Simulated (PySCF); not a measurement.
C2H7ClOSn. Atoms are numbered in the order given.

```xyz
12

Sn     0.5794     0.6297     0.1204
Cl     1.6785    -1.4446    -0.2306
O     -1.3267     0.3350    -0.3503
C     -2.0872    -0.6869     0.2737
C     -3.4909    -0.6717    -0.3052
H      1.1456     1.7680    -1.0171
H      0.7266     0.9866     1.7922
H     -2.1332    -0.5347     1.3725
H     -1.6217    -1.6784     0.1085
H     -3.9690     0.3044    -0.1288
H     -4.1121    -1.4563     0.1563
H     -3.4567    -0.8443    -1.3919
```

The structure is a stationary point at B3LYP-D3(BJ)/def2-SVP. The def2 effective core potentials stand for the cores of Sn; spin–orbit coupling is left out. One conformer was computed; it need not be the lowest.

Level of theory: PBE/def2-TZVP in PySCF.

ESP charges are fitted to the potential on shells at 1.4 to 2.0 van der Waals radii. Atomic charges (e):

```tsv
atom	Mulliken	Löwdin	ESP fit
Sn1	0.75	(withheld)	0.40
Cl2	-0.37	0.00	-0.23
O3	-0.46	-0.08	-0.37
C4	-0.06	(withheld)	0.32
C5	-0.32	-0.32	-0.50
H6	-0.03	(withheld)	0.01
H7	-0.04	(withheld)	-0.02
H8	0.08	0.12	0.00
H9	0.10	0.12	0.00
H10	0.11	(withheld)	0.13
H11	0.11	(withheld)	0.12
H12	0.12	(withheld)	0.14
```

What belongs in the gaps? (The exact figures need the calculation; the answer reports its results.)


- Sn1, Löwdin: 0.28
- C4, Löwdin: -0.41
- H6, Löwdin: -0.04
- H7, Löwdin: -0.05
- H10, Löwdin: 0.12
- H11, Löwdin: 0.13
- H12, Löwdin: 0.12
